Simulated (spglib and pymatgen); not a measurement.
Space group Fm-3m (No. 225); a = b = c = 11.2410 Å, α = β = γ = 90.00°

```tsv
atom	site	symmetry	x	y	z
K	8c	-43m	0.2500	0.2500	0.2500
K	4b	m-3m	0.5000	0.5000	0.5000
Bi	4a	m-3m	0.0000	0.0000	0.0000
Cl	24e	4m.m	0.0000	0.0000	0.2392
```

Q: Decompose the zone-centre vibrations into irreducible representations and say which are IR or Raman active.

A: Point group m-3m, 10 atoms in the primitive cell, 30 modes. Γ = A1g + Eg + T1g + 2T2g + 5T1u + T2u. Acoustic: T1u. IR active: 4T1u. Raman active: A1g + Eg + 2T2g. Silent: T1g + T2u. (Labels as in phonopy's character tables, standard setting.)

The structure is the DFT-relaxed one (GGA, GGA+U or r2SCAN) of Materials Project entry mp-1110887. (spglib and pymatgen; tolerance 0.01 Å.)
